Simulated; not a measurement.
The program is run on CsMgBr3 (Pnma, 20 atoms in the cell), and the run fails. The aim is a self-consistent single point with DFT, PBEsol, plane waves, default PAW files made with PBE.

Cell that was meant: a = 7.7032 Å, b = 10.8692 Å, c = 7.6775 Å, α = 90.00°, β = 90.00°, γ = 90.00°.

Part of the input:

Input for the program:
```yaml
    - [0.00000000, 10.86922400, 0.00000000]
    - [0.00000000, 0.00000000, 7.67749900]
  atoms:
    - { symbol: Cs, position_ang: [0.48769812, 0.25000302, 0.99160274] }
    - { symbol: Cs, position_ang: [0.98769827, 0.25000302, 0.50839631] }
    - { symbol: Cs, position_ang: [0.51230218, 0.74999819, 0.00839918] }
    - { symbol: Cs, position_ang: [0.01230203, 0.74999819, 0.49159794] }
    - { symbol: Mg, position_ang: [0.00000000, 0.00000000, 0.00000000] }
    - { symbol: Mg, position_ang: [0.50000015, 0.49999517, 0.49999712] }
    - { symbol: Mg, position_ang: [0.00000000, 0.49999517, 0.00000000] }
    - { symbol: Mg, position_ang: [0.50000015, 0.00000000, 0.49999712] }
    - { symbol: Br, position_ang: [0.03129815, 0.25000302, 0.05860235] }
    - { symbol: Br, position_ang: [0.53129830, 0.25000302, 0.44140245] }
    - { symbol: Br, position_ang: [0.96870214, 0.74999819, 0.94139957] }
    - { symbol: Br, position_ang: [0.46870199, 0.74999819, 0.55859947] }
    - { symbol: Br, position_ang: [0.28800002, 0.53700488, 0.21299685] }
    - { symbol: Br, position_ang: [0.78800017, 0.96300238, 0.28700027] }
    - { symbol: Br, position_ang: [0.71200027, 0.03699884, 0.78699739] }
    - { symbol: Br, position_ang: [0.21200012, 0.46299633, 0.71300165] }
    - { symbol: Br, position_ang: [0.71200027, 0.46299633, 0.78699739] }
    - { symbol: Br, position_ang: [0.21200012, 0.03699884, 0.71300165] }
    - { symbol: Br, position_ang: [0.28800002, 0.96300238, 0.21299685] }
    - { symbol: Br, position_ang: [0.78800017, 0.53700488, 0.28700027] }
kpoints:
  mp_grid: { grid: [3, 2, 3] }
hamiltonian:
```

Log, with long lists cut:

```
WARN basis.ecutwfc = 420 eV, the default
Pseudopotentials: kind: paw
Pseudopotential: Cs, paw, valence charge 9
Pseudopotential: Mg, paw, valence charge 10
Pseudopotential: Br, paw, valence charge 7
Error: SCF: the overlap matrix is not positive definite, so this SCF or pass stopped before solving anything: energies and bands computed with it would not be physical. With PAW pseudopotential files every eigenvalue of that matrix must be above 0; at 10 of 10 k-points the lowest is not, and the worst, at k-point 9 (counted from zero), is -3.8e-1 (as computed, with no allowance for rounding). The cause is the files, the structure or the cutoff, not the eigensolver. Where the projector spheres of two atoms overlap (a projector without an augmentation charge has none), move the closest atoms apart or use files with smaller projector spheres; norm-conserving files [...]
```

Q: From the messages shown, name the fault and mend the input.

A: The fault is this: fractional positions typed under position_ang; here the program stops on it instead of giving results. To fix it, make label and numbers agree, by changing either. The program stopped before any SCF iteration.

On the sound input: the starting cell was generated: these elements placed on a structure prototype, without a prior relaxation; it need not be a known phase or ordering of this composition.
